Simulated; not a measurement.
**What a tighter setting buys: kpoints.mp_grid.grid, CsI (Fm-3m, 2 atoms in the cell)**

```yaml
crystal:
  lattice:
    - [0.00000, 3.75956, 3.75956]
    - [3.75956, 0.00000, 3.75956]
    - [3.75956, 3.75956, 0.00000]
  atoms:
    - { symbol: I, position: [0.00000, 0.00000, 0.00000] }
    - { symbol: Cs, position: [0.50000, 0.50000, 0.50000] }
```

Method: r2SCAN, harder PAW files (source: dft) made with PBE (plane waves).

Base settings: basis.ecutwfc = 520 eV; kpoints.mp_grid.grid = 4 4 4; hamiltonian.xc = r2scan; hamiltonian.pseudopotentials = {kind: paw, source: dft}; scf.occupations.method = cold; scf.occupations.width = 0.2 eV.

Misses are taken against the tightest run, 19 19 19, which need not be fully converged itself. The energy is the free energy per atom.

The count of work is k-points × plane waves × bands × iterations; it is no time, and leaves out set-up, grids and terms that scale otherwise. 

The starting cell was generated: these elements placed on a structure prototype, without a prior relaxation; it need not be a known phase or ordering of this composition. The program's pressure includes its estimate of the finite-basis (Pulay) stress.

```csv
kpoints.mp_grid.grid,energy less reference (meV/atom),pressure less reference (GPa),count of work / reference
1 1 1,1270.67,7.18,0.0045
2 2 2,29.34,0.24,0.016
3 3 3,1.35,0.02,0.018
4 4 4,0.10,0.00,0.036
5 5 5,0.01,0.00,0.045
6 6 6,0.00,0.00,0.073
7 7 7,0.00,0.00,0.091
9 9 9,0.00,0.00,0.16
10 10 10,0.00,0.00,0.21
12 12 12,0.00,0.00,0.33
15 15 15,0.00,0.00,0.55
19 19 19,0.00,0.00,1.0
```

Coarsest setting among those run that, with all tighter ones, holds the energy within 20 meV/atom of the reference: 3 3 3, off by 1.3 meV/atom; it needs 0.018 of the reference's count of work.

The step from 2 2 2 to 5 5 5: it takes the miss in the energy from 29 to 0.01 meV/atom, for 2.9 times the count of work.

Keys are those of the program.
